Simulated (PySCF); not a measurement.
Gas-phase reaction: GeH₂Cl₂ + GeCl₂ = 2 Cl + 2 GeHCl

Energies from PySCF, thermal terms from the rigid-rotor harmonic-oscillator model, ideal gas at 1 bar. † marks an energy on the PBE0/def2-TZVP geometry and frequencies; other levels use their own. Open shells (unrestricted): Cl (multiplicity 2); the rest are closed-shell singlets. Spin-orbit splitting is ignored; it lowers the true energy and changes the entropy of Cl. Ge: all electrons, no relativistic terms. GeHCl: computed as isolated molecules; such fragments, hydroxides, amides, oligomers or adducts are transient or little studied in the gas.

r2SCAN/def2-TZVP† gives ΔH°(298 K) = 751 kJ.

What do PBE/def2-TZVP†, PBE0/def2-SVP†, PBE0/def2-TZVP give?

PBE/def2-TZVP†: 734 kJ; PBE0/def2-SVP†: 729 kJ; PBE0/def2-TZVP: 733 kJ. For scale, ΔH°(298 K) is 751 kJ at this level, 731 kJ at ωB97M-V/def2-TZVP†, and runs from 531 to 848 kJ over the 20 levels computed.
